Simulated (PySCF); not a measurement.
Gas-phase reaction: BF + H2 → BH2F

Computed with PySCF and rigid-rotor harmonic-oscillator thermochemistry at 1 bar. † marks an energy on the PBE0/def2-TZVP geometry and frequencies. MP2 and CCSD(T) freeze the core. All species are closed-shell singlets. B3LYP is the form with VWN-RPA correlation. BH2F: computed as isolated molecules; such fragments, hydroxides, amides, oligomers or adducts are transient or little studied in the gas. MP2 isn't extrapolated to the basis-set limit. CCSD(T) isn't extrapolated to the basis-set limit.

CCSD(T)/def2-SVP† gives ΔH°(298 K) = -206 kJ.

### Question
What do PBE0/def2-QZVP†, MP2/def2-SVP†, B3LYP/def2-TZVP† give?

### Answer
PBE0/def2-QZVP†: -224 kJ; MP2/def2-SVP†: -224 kJ; B3LYP/def2-TZVP†: -213 kJ. For scale, ΔH°(298 K) is -206 kJ at this level, -203 kJ at ωB97M-V/def2-TZVP†, and runs from -361 to -197 kJ over the 20 levels computed.
